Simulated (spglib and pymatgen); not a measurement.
## ZnSeO3 in Pbca

Space group Pbca (No. 61); a = 6.2157 Å, b = 12.0121 Å, c = 7.2144 Å, α = β = γ = 90.00°

```csv
atom,site,symmetry,x,y,z
Zn,8c,1,0.3648,0.4048,0.1080
Se,8c,1,0.3905,0.1430,0.0454
O,8c,1,0.0193,0.4070,0.1525
O,8c,1,0.1580,0.0657,0.0305
O,8c,1,0.2998,0.2329,0.4651
```

Task: How many optical modes are there at Γ, of which symmetry, and which show in IR and Raman spectra?

Result: Point group mmm, 40 atoms in the primitive cell, 120 modes. Γ = 15Ag + 15B1g + 15B2g + 15B3g + 15Au + 15B1u + 15B2u + 15B3u. Acoustic: B1u + B2u + B3u. IR active: 14B1u + 14B2u + 14B3u. Raman active: 15Ag + 15B1g + 15B2g + 15B3g. Silent: 15Au. (Labels as in phonopy's character tables, standard setting.)

The structure is the DFT-relaxed one (GGA, GGA+U or r2SCAN) of Materials Project entry mp-5338. Worked out with spglib and pymatgen to 0.01 Å.
